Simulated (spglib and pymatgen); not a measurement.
Space group Pm-3m (No. 221); a = 4.9082 Å, b = 4.9082 Å, c = 4.9082 Å, α = 90.00°, β = 90.00°, γ = 90.00°

```
atom  site  symmetry       x       y       z
----  ----  --------  ------  ------  ------
Gd      3d    4/mm.m  0.0000  0.0000  0.5000
Ga      1b      m-3m  0.5000  0.5000  0.5000
C       1a      m-3m  0.0000  0.0000  0.0000
```

The cell is strained by -3 % along [110]; perpendicular directions and fractional coordinates are kept.

Task: Give the symmetry of the changed crystal and its independent sites.

Result: Orthorhombic, point group mmm (order 8, from 48), Pearson symbol oS10. Sites in one of the equivalent settings:

Space group Cmmm (No. 65); a = 6.733 Å, b = 6.941 Å, c = 4.908 Å, α = 90.00°, β = 90.00°, γ = 90.00°

| atom | site | symmetry | x | y | z |
|---|---|---|---|---|---|
| Gd | 4e | ..2/m | 0.2500 | 0.2500 | 0.0000 |
| Gd | 2d | mmm | 0.5000 | 0.5000 | 0.5000 |
| Ga | 2c | mmm | 0.0000 | 0.5000 | 0.5000 |
| C | 2a | mmm | 0.0000 | 0.0000 | 0.0000 |

Structure: Materials Project mp-1207153, relaxed with DFT. (spglib and pymatgen; tolerance 0.01 Å.)
